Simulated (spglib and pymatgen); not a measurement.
**Sr₂GaCuSO₃: a form to analyse**

A powder of Sr₂GaCuSO₃ is tetragonal.

Simulated powder pattern, Cu Kα, λ = 1.54184 Å (kinematic, ideal powder, no thermal factors, no anomalous dispersion; the 18 strongest lines at most, above 1 %, up to 2θ = 90°):

```
2θ (°)  I/Imax (%)
------  ----------
16.79           11
32.20          100
32.44           32
32.94           22
34.41           10
36.74           14
39.81           27
39.84          7.4
41.29           15
46.53           47
51.78          6.6
57.27           23
57.72           37
62.89          6.7
63.94          7.8
67.92           14
77.17          7.9
77.64          8.8
```

Index the lines and give the lattice centring and cell parameters.

Centring P, a = b = 3.903 Å, c = 15.838 Å, α = β = γ = 90.00°. Lines: 16.79° (003), 32.20° (104), 32.44° (110), 32.94° (111), 34.41° (112), 36.74° (113), 39.81° (114), 39.84° (007), 41.29° (106), 46.53° (200), 51.78° (108), 57.27° (118), 57.72° (214), 62.89° (207), 63.94° (216), 67.92° (220), 77.17° (304), 77.64° (2 0 10). The structure behind the pattern has space group P4/nmm, origin choice 1 (No. 129); the lines alone need not fix it.

Structure: Materials Project mp-9425, relaxed with DFT. (spglib and pymatgen; tolerance 0.01 Å.)
